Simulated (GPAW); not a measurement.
# Settings that the conductance of a C4 chain between two Pt chains needs

Aim: the cheapest settings that leave the conductance of a C4 chain between two Pt chains unchanged.

Method: GPAW LCAO, PAW setups; Landauer transmission from Green's functions with principal layers (ASE), zero bias, in GPAW 26.7.0.

**1. Set-up**

The cell holds 18 atoms: 14 Pt and 4 C. Its edges and angles: a = 9.000 Å, b = 9.000 Å, c = 38.631 Å, α = 90.0°, β = 90.0°, γ = 90.0°. Regions: left lead, 7 atoms (7 Pt); channel, 4 atoms (4 C); right lead, 7 atoms (7 Pt). Vacuum lies along a and b. The structure is stacked along c, and the current runs across the ab planes.

**2. The reference run**

All settings start at ordinary values; they are then varied in turn, with meshes following the cell where its length changes.

Input file run.py:

```python
import json
import numpy as np
from ase import Atoms
from ase.transport.calculators import TransportCalculator
from gpaw import GPAW, FermiDirac
from gpaw.lcao.tools import get_lcao_hamiltonian
from scipy.linalg import eigh

# The junction with lead layers at both ends, along the third cell vector
device = Atoms(
    ['Pt', 'Pt', 'Pt', 'Pt', 'Pt', 'Pt', 'Pt', 'C', 'C', 'C', 'C', 'Pt', 'Pt', 'Pt', 'Pt', 'Pt', 'Pt', 'Pt'],
    positions=[
        [4.50000, 4.50000, 1.20000],
        [4.50000, 4.50000, 3.60000],
        [4.50000, 4.50000, 6.00000],
        [4.50000, 4.50000, 8.40000],
        [4.50000, 4.50000, 10.80000],
        [4.50000, 4.50000, 13.20000],
        [4.50000, 4.50000, 15.60000],
        [4.50000, 4.50000, 17.41570],
        [4.50000, 4.50000, 18.64570],
        [4.50000, 4.50000, 19.98570],
        [4.50000, 4.50000, 21.21570],
        [4.50000, 4.50000, 23.03140],
        [4.50000, 4.50000, 25.43140],
        [4.50000, 4.50000, 27.83140],
        [4.50000, 4.50000, 30.23140],
        [4.50000, 4.50000, 32.63140],
        [4.50000, 4.50000, 35.03140],
        [4.50000, 4.50000, 37.43140]],
    cell=[[9.0, 0.0, 0.0], [0.0, 9.0, 0.0], [0.0, 0.0, 38.6314]],
    pbc=True)

# One principal layer of the lead: the first 5 atoms of the device
lead = Atoms(
    ['Pt', 'Pt', 'Pt', 'Pt', 'Pt'],
    positions=[
        [4.50000, 4.50000, 1.20000],
        [4.50000, 4.50000, 3.60000],
        [4.50000, 4.50000, 6.00000],
        [4.50000, 4.50000, 8.40000],
        [4.50000, 4.50000, 10.80000]],
    cell=[[9.0, 0.0, 0.0], [0.0, 9.0, 0.0], [0.0, 0.0, 12.0]],
    pbc=True)

settings = dict(mode='lcao', basis='dzp', xc='PBE', h=0.2,
                occupations=FermiDirac(0.1), maxiter=250,
                mixer=dict(beta=0.1, nmaxold=8, weight=100.0),
                convergence=dict(density=0.0001))
energies = np.arange(-2, 2 + 1e-9, 0.05)
eta = 0.0001
n1, n2 = 1, 1
# k and -k transmit alike, so half of the mesh across the current serves
mesh = [(i, j) for i in range(n1) for j in range(n2) if (i, j) <= (-i % n1, -j % n2)]
weights = np.array([1 if (i, j) == (-i % n1, -j % n2) else 2 for i, j in mesh]) / (n1 * n2)

# [... helper functions left out ...]
fermi_lead = ground_state(lead, (1, 1, 10), 'lead.txt')
fermi_device = ground_state(device, (1, 1, 2), 'device.txt')
# [... loop over the mesh left out, but for ...]
        # Shift the lead onto the potential of the device's first layer
        shift = ((H[:, 0, 0] - H0[:, 0, 0]) / S0[0, 0]).real.mean()
# [...]
kT = 8.617333e-5 * 77
bias = [0.1, 0.2, 0.5, 1.0, 1.5, 2.0]
# [... integrals and printing left out ...]
```

Launch:

```sh
> OMP_NUM_THREADS=1 OPENBLAS_NUM_THREADS=2 python run.py
```

Output:

```text
basis functions: device 430, principal layer 135
Fermi level: lead -4.5367 eV, device -4.6282 eV; lead shifted by 0.0156 eV
largest coupling past the next layer 8.09e-06 eV, largest misfit of the first layer 0.151 eV
  E-E_F (eV)   T (one spin)  [channel counts left out]
    -2.000    1.9011e+00
    -1.950    1.8894e+00
    -1.900    1.8792e+00
    -1.850    1.8708e+00
    -1.800    1.8641e+00
    -1.750    1.8591e+00
    -1.700    1.8557e+00
    -1.650    1.8537e+00
    -1.600    1.8528e+00
    -1.550    1.8532e+00
    -1.500    1.8539e+00
    -1.450    1.8552e+00
    -1.400    1.8569e+00
    -1.350    1.8584e+00
    -1.300    1.8599e+00
    -1.250    1.8611e+00
[...]
1.650    6.4565e-04
     1.700    6.3824e-04
     1.750    6.3150e-04
     1.800    6.2535e-04
     1.850    6.1973e-04
     1.900    6.1459e-04
     1.950    6.0986e-04
     2.000    6.0551e-04
conductance at 77 K: 2.0013 G0 a cell; thermopower -0.02313 uV/K
current from the zero-bias T(E) at 0.1 V: 15.503 uA
current from the zero-bias T(E) at 0.2 V: 30.992 uA
current from the zero-bias T(E) at 0.5 V: 77.239 uA
current from the zero-bias T(E) at 1.0 V: 152.68 uA
current from the zero-bias T(E) at 1.5 V: 212.64 uA
current from the zero-bias T(E) at 2.0 V: 248.81 uA
```

It took 3.5 min on 2 threads of Intel Xeon Platinum 8488C (Sapphire Rapids), shared host; peak memory 1.4 GiB.

Numbers from this step:

```yaml
conductance: 2.001 G₀
largest_coupling_past_the_next_principal_layer: 8.09e-6 eV
largest_misfit_of_the_first_principal_layer: 0.1509 eV
shift_that_aligns_the_lead: 0.01560 eV
basis_functions_of_the_junction: 430
basis_functions_of_a_principal_layer: 135
transmission_at_the_fermi_level_one_spin: 2.001
```

One spin. The transmission, zone mean by energy, zero at the Fermi level:

energy (eV), transmission, zone mean and a bar:
```
    -2.00       1.90 ############################
    -1.85       1.87 ############################
    -1.70       1.86 ############################
    -1.60       1.85 ############################
    -1.45       1.86 ############################
    -1.30       1.86 ############################
    -1.15       1.86 ############################
    -1.05       1.86 ############################
    -0.90       1.87 ############################
    -0.75       1.87 ############################
    -0.60       1.89 ############################
    -0.50       1.91 #############################
    -0.35       1.95 #############################
    -0.20       1.98 ##############################
    -0.05       2.00 ##############################
     0.00       2.00 ##############################
     0.05       2.00 ##############################
     0.20       1.99 ##############################
     0.35       1.97 ##############################
     0.50       1.88 ############################
     0.60       1.62 ########################
     0.75       0.00 
     0.90       0.00 
     1.05       0.00 
     1.15       0.00 
     1.30       0.00 
     1.45       0.00 
     1.60       0.00 
     1.70       0.00 
     1.85       0.00 
     2.00       0.00
```

Not self-consistent under bias; the bias window is split evenly. Table of current through one cell, from the zero-bias transmission by bias:

```
bias (V)  current through one cell, from the zero-bias transmission (μA)
   0.100                                                            15.5
   0.200                                                            31.0
   0.500                                                            77.2
   1.000                                                             153
   1.500                                                             213
   2.000                                                             249
```

Couplings past the next layer reach 8.1e-6 eV, small enough to drop; the matrix elements of the cell's first layer differ from the bulk lead's by up to 0.15 eV. That layer keeps its own values in the calculation, and only beyond it is the lead taken as perfect. The Fermi levels of lead and junction count from different zeros of potential, one for each periodic cell; with both set to zero, the small remaining shift is what aligns them. Without spin-orbit coupling, which is large for these atoms, channel counts and T are those of the scalar-relativistic bands. By hand: G = 2.001 × 77.48 μS = 155 μS, a resistance of 6.45 kΩ; at 0.1 V a linear junction would pass 15.5 μA, and the integral over the bias window gives 15.5 μA.

**3. Varying the lead periods between scatterer and principal layer, 14 atoms: buffer = 0**

Lead periods next to the scatterer let its potential die away before the semi-infinite lead is joined.

System of this step: C4 chain between two Pt chains. The cell holds 14 atoms: 10 Pt and 4 C. Cell: a = 9.000 Å, b = 9.000 Å, c = 29.031 Å, α = 90.0°, β = 90.0°, γ = 90.0°. Regions: left lead, 5 atoms (5 Pt); channel, 4 atoms (4 C); right lead, 5 atoms (5 Pt). Vacuum lies along a and b. The structure is stacked along c, and the current runs across the ab planes.

Edit run.py of step 2 so:

```diff
@@ -10,3 +10,3 @@
 device = Atoms(
-    ['Pt', 'Pt', 'Pt', 'Pt', 'Pt', 'Pt', 'Pt', 'C', 'C', 'C', 'C', 'Pt', 'Pt', 'Pt', 'Pt', 'Pt', 'Pt', 'Pt'],
+    ['Pt', 'Pt', 'Pt', 'Pt', 'Pt', 'C', 'C', 'C', 'C', 'Pt', 'Pt', 'Pt', 'Pt', 'Pt'],
     positions=[
@@ -17,16 +17,12 @@
         [4.50000, 4.50000, 10.80000],
-        [4.50000, 4.50000, 13.20000],
-        [4.50000, 4.50000, 15.60000],
-        [4.50000, 4.50000, 17.41570],
-        [4.50000, 4.50000, 18.64570],
-        [4.50000, 4.50000, 19.98570],
-        [4.50000, 4.50000, 21.21570],
+        [4.50000, 4.50000, 12.61570],
+        [4.50000, 4.50000, 13.84570],
+        [4.50000, 4.50000, 15.18570],
+        [4.50000, 4.50000, 16.41570],
+        [4.50000, 4.50000, 18.23140],
+        [4.50000, 4.50000, 20.63140],
         [4.50000, 4.50000, 23.03140],
         [4.50000, 4.50000, 25.43140],
-        [4.50000, 4.50000, 27.83140],
-        [4.50000, 4.50000, 30.23140],
-        [4.50000, 4.50000, 32.63140],
-        [4.50000, 4.50000, 35.03140],
-        [4.50000, 4.50000, 37.43140]],
-    cell=[[9.0, 0.0, 0.0], [0.0, 9.0, 0.0], [0.0, 0.0, 38.6314]],
+        [4.50000, 4.50000, 27.83140]],
+    cell=[[9.0, 0.0, 0.0], [0.0, 9.0, 0.0], [0.0, 0.0, 29.0314]],
     pbc=True)
@@ -58,3 +54,3 @@
 fermi_lead = ground_state(lead, (1, 1, 10), 'lead.txt')
-fermi_device = ground_state(device, (1, 1, 2), 'device.txt')
+fermi_device = ground_state(device, (1, 1, 3), 'device.txt')
 # [... loop over the mesh left out, but for ...]
```

Output:

```text
basis functions: device 322, principal layer 135
Fermi level: lead -4.5367 eV, device -4.6454 eV; lead shifted by -0.0449 eV
largest coupling past the next layer 8.09e-06 eV, largest misfit of the first layer 1.386 eV
  E-E_F (eV)   T (one spin)  [channel counts left out]
    -2.000    1.8900e+00
    -1.950    1.8782e+00
    -1.900    1.8685e+00
    -1.850    1.8611e+00
    -1.800    1.8559e+00
    -1.750    1.8529e+00
    -1.700    1.8517e+00
    -1.650    1.8522e+00
    -1.600    1.8544e+00
    -1.550    1.8570e+00
    -1.500    1.8605e+00
    -1.450    1.8645e+00
    -1.400    1.8684e+00
    -1.350    1.8721e+00
    -1.300    1.8756e+00
    -1.250    1.8785e+00
[...]
1.650    6.5373e-04
     1.700    6.4597e-04
     1.750    6.3873e-04
     1.800    6.3197e-04
     1.850    6.2564e-04
     1.900    6.1969e-04
     1.950    6.1408e-04
     2.000    6.0877e-04
conductance at 77 K: 2.0015 G0 a cell; thermopower -0.06032 uV/K
current from the zero-bias T(E) at 0.1 V: 15.502 uA
current from the zero-bias T(E) at 0.2 V: 30.975 uA
current from the zero-bias T(E) at 0.5 V: 76.966 uA
current from the zero-bias T(E) at 1.0 V: 151.41 uA
current from the zero-bias T(E) at 1.5 V: 210.65 uA
current from the zero-bias T(E) at 2.0 V: 247.2 uA
```

Wall time 1.7 min (2 threads); peak memory 1.1 GiB.

Numbers from this step:

| Property | Result |
| --- | --- |
| largest misfit of the first principal layer | 1.386 eV |
| shift that aligns the lead | -0.04494 eV |
| basis functions of the junction | 322 |
| transmission at the Fermi level (one spin) | 2.002 |

One spin. Table of transmission, zone mean by energy, zero at the Fermi level:

energy (eV), transmission, zone mean and a bar:
```
   -2.000       1.89 ############################
   -1.800       1.86 ############################
   -1.600       1.85 ############################
   -1.400       1.87 ############################
   -1.200       1.88 ############################
   -1.000       1.89 ############################
   -0.800       1.89 ############################
   -0.600       1.89 ############################
   -0.400       1.92 #############################
   -0.200       1.97 #############################
    0.000       2.00 ##############################
    0.050       2.00 ##############################
    0.200       1.98 ##############################
    0.400       1.91 #############################
    0.600       1.86 ############################
    0.800       0.00 
    1.000       0.00 
    1.200       0.00 
    1.400       0.00 
    1.600       0.00 
    1.800       0.00 
    2.000       0.00
```

Not self-consistent under bias; the bias window is split evenly. Table of current through one cell, from the zero-bias transmission by bias:

```
bias (V)  current through one cell, from the zero-bias transmission (μA)
   0.100                                                            15.5
   0.200                                                            31.0
   0.500                                                            77.0
   1.000                                                             151
   1.500                                                             211
   2.000                                                             247
```

The conductance equals that of the base run to 0.2 %. Couplings past the next layer reach 8.1e-6 eV, small enough to drop; the matrix elements of the cell's first layer differ from the bulk lead's by up to 1.4 eV. That layer keeps its own values in the calculation, and only beyond it is the lead taken as perfect.

**4. Varying the lead periods between scatterer and principal layer, 16 atoms: buffer = 1**

System of this step: C4 chain between two Pt chains. The cell holds 16 atoms: 12 Pt and 4 C. Its edges and angles: a = 9.000 Å, b = 9.000 Å, c = 33.831 Å, α = 90.0°, β = 90.0°, γ = 90.0°. Regions: left lead, 6 atoms (6 Pt); channel, 4 atoms (4 C); right lead, 6 atoms (6 Pt). Vacuum lies along a and b. The structure is stacked along c, and the current runs across the ab planes.

Edit run.py of step 3 so:

```diff
@@ -10,3 +10,3 @@
 device = Atoms(
-    ['Pt', 'Pt', 'Pt', 'Pt', 'Pt', 'C', 'C', 'C', 'C', 'Pt', 'Pt', 'Pt', 'Pt', 'Pt'],
+    ['Pt', 'Pt', 'Pt', 'Pt', 'Pt', 'Pt', 'C', 'C', 'C', 'C', 'Pt', 'Pt', 'Pt', 'Pt', 'Pt', 'Pt'],
     positions=[
@@ -17,7 +17,7 @@
         [4.50000, 4.50000, 10.80000],
-        [4.50000, 4.50000, 12.61570],
-        [4.50000, 4.50000, 13.84570],
-        [4.50000, 4.50000, 15.18570],
-        [4.50000, 4.50000, 16.41570],
-        [4.50000, 4.50000, 18.23140],
+        [4.50000, 4.50000, 13.20000],
+        [4.50000, 4.50000, 15.01570],
+        [4.50000, 4.50000, 16.24570],
+        [4.50000, 4.50000, 17.58570],
+        [4.50000, 4.50000, 18.81570],
         [4.50000, 4.50000, 20.63140],
@@ -25,4 +25,6 @@
         [4.50000, 4.50000, 25.43140],
-        [4.50000, 4.50000, 27.83140]],
-    cell=[[9.0, 0.0, 0.0], [0.0, 9.0, 0.0], [0.0, 0.0, 29.0314]],
+        [4.50000, 4.50000, 27.83140],
+        [4.50000, 4.50000, 30.23140],
+        [4.50000, 4.50000, 32.63140]],
+    cell=[[9.0, 0.0, 0.0], [0.0, 9.0, 0.0], [0.0, 0.0, 33.8314]],
     pbc=True)
```

Output:

```text
basis functions: device 376, principal layer 135
Fermi level: lead -4.5367 eV, device -4.6347 eV; lead shifted by 0.0035 eV
largest coupling past the next layer 8.09e-06 eV, largest misfit of the first layer 0.152 eV
  E-E_F (eV)   T (one spin)  channels
    -2.000    1.8799e+00    3.0000
    -1.950    1.8706e+00    3.0000
    -1.900    1.8650e+00    3.0000
    -1.850    1.8627e+00    3.0000
    -1.800    1.8631e+00    3.0000
    -1.750    1.8654e+00    3.0000
    -1.700    1.8688e+00    3.0000
    -1.650    1.8725e+00    3.0000
    -1.600    1.8760e+00    3.0000
    -1.550    1.8794e+00    4.0000
    -1.500    1.8802e+00    4.0000
    -1.450    1.8803e+00    4.0000
    -1.400    1.8789e+00    4.0000
    -1.350    1.8762e+00    4.0000
    -1.300    1.8721e+00    4.0000
    -1.250    1.8670e+00    4.0000
[...]
1.650    6.5293e-04    1.0000
     1.700    6.4448e-04    1.0000
     1.750    6.3665e-04    1.0000
     1.800    6.2940e-04    1.0000
     1.850    6.2268e-04    1.0000
     1.900    6.1644e-04    1.0000
     1.950    6.1064e-04    1.0000
     2.000    6.0525e-04    1.0000
conductance at 77 K: 2.0006 G0 a cell; thermopower -0.02866 uV/K
current from the zero-bias T(E) at 0.1 V: 15.499 uA
current from the zero-bias T(E) at 0.2 V: 30.991 uA
current from the zero-bias T(E) at 0.5 V: 77.336 uA
current from the zero-bias T(E) at 1.0 V: 152.93 uA
current from the zero-bias T(E) at 1.5 V: 213.08 uA
current from the zero-bias T(E) at 2.0 V: 248.85 uA
```

The job ended after 2.2 min (2 threads; peak memory 1.3 GiB).

Numbers from this step:

- largest misfit of the first principal layer: 0.1515 eV
- shift that aligns the lead: 0.003496 eV
- basis functions of the junction: 376
- transmission at the Fermi level (one spin): 2.001
- open channels of the lead at the Fermi level (one spin): 4

One spin. Table of transmission, zone mean by energy, zero at the Fermi level:

energy (eV), transmission, zone mean and a bar:
```
    -2.00       1.88 ############################
    -1.85       1.86 ############################
    -1.70       1.87 ############################
    -1.60       1.88 ############################
    -1.45       1.88 ############################
    -1.30       1.87 ############################
    -1.15       1.86 ############################
    -1.05       1.85 ############################
    -0.90       1.84 ############################
    -0.75       1.86 ############################
    -0.60       1.89 ############################
    -0.50       1.92 #############################
    -0.35       1.96 #############################
    -0.20       1.99 ##############################
    -0.05       2.00 ##############################
     0.00       2.00 ##############################
     0.05       2.00 ##############################
     0.10       2.00 ##############################
     0.20       2.00 ##############################
     0.35       1.97 ##############################
     0.50       1.86 ############################
     0.60       1.61 ########################
     0.75       0.00 
     0.90       0.00 
     1.05       0.00 
     1.15       0.00 
     1.30       0.00 
     1.45       0.00 
     1.60       0.00 
     1.70       0.00 
     1.85       0.00 
     2.00       0.00
```

Crossings of the lead's bands, unfolded to its shortest repeat. Open channels, zone mean against energy, zero at the Fermi level:

```
energy (eV)  open channels, zone mean
      -2.00                         3
      -1.85                         3
      -1.70                         3
      -1.60                         3
      -1.45                         4
      -1.30                         4
      -1.15                         6
      -1.05                         4
      -0.90                         6
      -0.75                         6
      -0.60                         6
      -0.50                         6
      -0.35                         6
      -0.20                         4
      -0.05                         4
       0.00                         4
       0.05                         4
       0.20                         4
       0.35                         3
       0.50                         3
       0.60                         3
       0.75                         1
       0.90                         1
       1.05                         1
       1.15                         1
       1.30                         1
       1.45                         1
       1.60                         1
       1.70                         1
       1.85                         1
       2.00                         1
```

Not self-consistent under bias; the bias window is split evenly. Table of current through one cell, from the zero-bias transmission by bias:

```
bias (V)  current through one cell, from the zero-bias transmission (μA)
   0.100                                                            15.5
   0.200                                                            31.0
   0.500                                                            77.3
   1.000                                                             153
   1.500                                                             213
   2.000                                                             249
```

The conductance equals that of the base run to 0.2 %. Couplings past the next layer reach 8.1e-6 eV, small enough to drop; the matrix elements of the cell's first layer differ from the bulk lead's by up to 0.15 eV. That layer keeps its own values in the calculation, and only beyond it is the lead taken as perfect.

(Continued in part 2 of 4.)

[Logs are printed without paths, hosts, clocks, repeated set-up lines and the standing remarks that a program may print on its own settings, such as how far it seeks lower states.]

[Hosts, paths, dates, database ids (printed as entryN), source tags and the programs' standing remarks are cut or masked in the printed files.]
